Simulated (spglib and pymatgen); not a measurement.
Simulated powder pattern, Fe Kα, λ = 1.93735 Å (kinematic, ideal powder, no thermal factors, no anomalous dispersion; the 14 strongest lines at most, above 1 %, up to 2θ = 90°):

```csv
2θ (°),I/Imax (%)
32.41,100
33.25,7.3
39.61,33
43.16,37
43.83,58
50.83,16
52.65,69
57.27,46
58.88,6.3
67.36,28
74.80,25
76.69,22
80.08,18
85.33,16
```

Problem. Pick the candidate that matches the pattern.
(A) Sm(SiAu)2, I4/mmm (No. 139), a = b = 4.2945 Å, c = 10.1541 Å, α = β = γ = 90.00°
(B) SmSiPt3, P4mm (No. 99), a = b = 4.0651 Å, c = 5.4611 Å, α = β = γ = 90.00°
(C) Sm(MnSi)2, I4/mmm (No. 139), a = b = 3.9262 Å, c = 10.5991 Å, α = β = γ = 90.00°
(D) SmFeSi, P4/nmm, origin choice 1 (No. 129), a = b = 4.0428 Å, c = 6.7709 Å, α = β = γ = 90.00°

Solution. D, SmFeSi, P4/nmm, origin choice 1 (No. 129), a = b = 4.0428 Å, c = 6.7709 Å, α = β = γ = 90.00°

Other candidates: SmSiPt3, DFT-relaxed, Materials Project mp-1207210; Sm(SiAu)2, DFT-relaxed, Materials Project mp-13466; Sm(MnSi)2, DFT-relaxed, Materials Project mp-13473.

Coordinates from mp-1019100 of the Materials Project (computed, not measured). Analysis: spglib and pymatgen, 0.01 Å.
